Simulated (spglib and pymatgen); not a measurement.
**ErSiAg in P-62m**

```cif
data_Ag3Er3Si3
_chemical_formula_sum 'Er3 Si3 Ag3'
_space_group_name_H-M_alt 'P-62m'
_space_group_IT_number 189
_space_group_name_Hall 'P -6 -2'
_cell_length_a 6.96476
_cell_length_b 6.96476
_cell_length_c 4.15636
_cell_angle_alpha 90.000
_cell_angle_beta 90.000
_cell_angle_gamma 120.000
loop_
_atom_site_label
_atom_site_type_symbol
_atom_site_symmetry_multiplicity
_atom_site_Wyckoff_symbol
_atom_site_fract_x
_atom_site_fract_y
_atom_site_fract_z
_atom_site_occupancy
Er1 Er 3 g 0.58092 0.58092 0.50000 1
Si1 Si 2 c 0.33333 0.66667 0.00000 1
Si2 Si 1 b 0.00000 0.00000 0.50000 1
Ag1 Ag 3 f 0.25029 0.25029 0.00000 1
```

### Question
What layers does a cut along (100) meet, and what is the surface unit cell?

### Answer
Surface mesh 4.156 Å × 6.965 Å, angle 90.0°, area 28.95 Å². The stacking repeats (up to a lateral shift) every 6.032 Å. Layers (atoms within 0.1 Å grouped), per mesh:

```tsv
layer	height (Å)	atoms	gap to next (Å)
1	0.00	Ag Er Si	1.51
2	1.51	Ag	0.50
3	2.01	Si	0.52
4	2.53	Er	0.98
5	3.50	Er	0.52
6	4.02	Si	0.50
7	4.52	Ag	1.51
```

The structure is the DFT-relaxed one (GGA, GGA+U or r2SCAN) of Materials Project entry mp-1084844. Worked out with spglib and pymatgen to 0.01 Å.
